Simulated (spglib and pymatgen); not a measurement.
Zn₃TeP₂Pb₃O₁₄ in P321

Space group P321 (No. 150); a = b = 8.388 Å, c = 5.178 Å, α = β = 90.00°, γ = 120.00°

```csv
atom,site,symmetry,x,y,z
Zn,3f,.2.,0.2507,0.2507,0.5000
Te,1a,32.,0.0000,0.0000,0.0000
P,2d,3..,0.3333,0.6667,0.4519
Pb,3e,.2.,0.0000,0.4063,0.0000
O,6g,1,0.2168,0.0923,0.2121
O,2d,3..,0.6667,0.3333,0.2548
O,6g,1,0.2743,0.4744,0.3372
```

**Question.** Expand the sites to the full conventional cell.

**Answer.** 23 atoms, in fractional coordinates:

```tsv
atom	x	y	z
Zn	0.0000	0.7493	0.5000
Zn	0.2507	0.2507	0.5000
Zn	0.7493	0.0000	0.5000
Te	0.0000	0.0000	0.0000
P	0.3333	0.6667	0.4519
P	0.6667	0.3333	0.5481
Pb	0.0000	0.4063	0.0000
Pb	0.4063	0.0000	0.0000
Pb	0.5937	0.5937	0.0000
O	0.0923	0.2168	0.7879
O	0.1245	0.9077	0.7879
O	0.2168	0.0923	0.2121
O	0.7832	0.8755	0.7879
O	0.8755	0.7832	0.2121
O	0.9077	0.1245	0.2121
O	0.3333	0.6667	0.7452
O	0.6667	0.3333	0.2548
O	0.2001	0.7257	0.3372
O	0.2743	0.4744	0.3372
O	0.4744	0.2743	0.6628
O	0.5256	0.7999	0.3372
O	0.7257	0.2001	0.6628
O	0.7999	0.5256	0.6628
```

Coordinates from mp-1190498 of the Materials Project (computed, not measured). Analysis: spglib and pymatgen, 0.01 Å.
